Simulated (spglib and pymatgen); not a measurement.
```yaml
crystal:
  lattice:
    - [-3.87126, 3.87126, 6.84378]
    - [3.87126, -3.87126, 6.84378]
    - [3.87126, 3.87126, -6.84378]
  atoms:
    - { symbol: Ho, position: [0.00000, 0.00000, 0.00000] }
    - { symbol: Ho, position: [0.50000, 0.50000, 0.00000] }
    - { symbol: Ho, position: [0.79087, 0.29087, 0.81086] }
    - { symbol: Ho, position: [0.20913, 0.70913, 0.18914] }
    - { symbol: Ho, position: [0.29087, 0.48001, 0.50000] }
    - { symbol: Ho, position: [0.70913, 0.51999, 0.50000] }
    - { symbol: Ho, position: [0.48001, 0.98001, 0.18914] }
    - { symbol: Ho, position: [0.51999, 0.01999, 0.81086] }
    - { symbol: Ho, position: [0.98001, 0.79087, 0.50000] }
    - { symbol: Ho, position: [0.01999, 0.20913, 0.50000] }
    - { symbol: Bi, position: [0.25000, 0.25000, 0.00000] }
    - { symbol: Bi, position: [0.75000, 0.75000, 0.00000] }
    - { symbol: Pt, position: [0.13974, 0.63974, 0.77948] }
    - { symbol: Pt, position: [0.86026, 0.36026, 0.22052] }
    - { symbol: Pt, position: [0.63974, 0.86026, 0.50000] }
    - { symbol: Pt, position: [0.36026, 0.13974, 0.50000] }
```

Question: Convert this structure to an XYZ file.

Answer: 
```xyz
16
Lattice="-3.8713 3.8713 6.8438 3.8713 -3.8713 6.8438 3.8713 3.8713 -6.8438" Properties=species:S:1:pos:R:3 pbc="T T T"
Ho     0.0000     0.0000     0.0000
Ho     0.0000     0.0000     6.8438
Ho     1.2034     5.0747     1.8538
Ho     2.6678    -1.2034     4.9899
Ho     2.6678     1.2034     1.8538
Ho     1.2034     2.6678     4.9899
Ho     2.6678    -1.2034     8.6976
Ho     1.2034     5.0747    -1.8538
Ho     1.2034     2.6678     8.6976
Ho     2.6678     1.2034    -1.8538
Bi     0.0000     0.0000     3.4219
Bi     0.0000     0.0000    10.2657
Pt     4.9532     1.0819     0.0000
Pt    -1.0819     2.7893     6.8438
Pt     2.7893     1.0819     6.8438
Pt     1.0819     2.7893     0.0000
```

Coordinates from mp-1212213 of the Materials Project (computed, not measured). By spglib and pymatgen, symprec 0.01 Å.
